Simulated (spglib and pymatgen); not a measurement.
## Zr₂Fe₁₂P₇: one structure

A powder of Zr2Fe12P7 is hexagonal.

Simulated powder pattern, Mo Kα, λ = 0.71073 Å (kinematic, ideal powder, no thermal factors, no anomalous dispersion; the 18 strongest lines at most, above 1 %, up to 2θ = 45°):

```csv
2θ (°),I/Imax (%)
13.67,6.0
15.51,4.3
17.93,5.6
18.07,100
18.67,7.9
19.51,11
20.74,11
22.13,15
22.62,7.6
23.65,19
23.80,21
25.57,8.1
30.05,8.2
31.66,5.6
33.80,14
33.98,4.3
36.40,5.7
38.50,8.8
```

**Question.** Assign Miller indices and find the cell.

**Answer.** Centring P, a = b = 9.120 Å, c = 3.468 Å, α = β = 90.00°, γ = 120.00°. Lines: 13.67° (1 2 -3 0)+(2 1 -3 0), 15.51° (3 0 -3 0), 17.93° (2 2 -4 0), 18.07° (1 2 -3 1)+(2 1 -3 1), 18.67° (3 1 -4 0)+(1 3 -4 0), 19.51° (3 0 -3 1), 20.74° (4 0 -4 0), 22.13° (3 1 -4 1)+(1 3 -4 1), 22.62° (2 3 -5 0)+(3 2 -5 0), 23.65° (0002), 23.80° (4 1 -5 0)+(1 4 -5 0), 25.57° (2 3 -5 1)+(3 2 -5 1), 30.05° (2 4 -6 1)+(4 2 -6 1), 31.66° (4 0 -4 2), 33.80° (4 1 -5 2)+(1 4 -5 2), 33.98° (4 3 -7 1)+(3 4 -7 1), 36.40° (1 6 -7 1)+(6 1 -7 1), 38.50° (1 2 -3 3)+(2 1 -3 3). The structure behind the pattern has space group P-6 (No. 174); the lines alone need not fix it.

The structure is the DFT-relaxed one (GGA, GGA+U or r2SCAN) of Materials Project entry mp-540809. By spglib and pymatgen, symprec 0.01 Å.
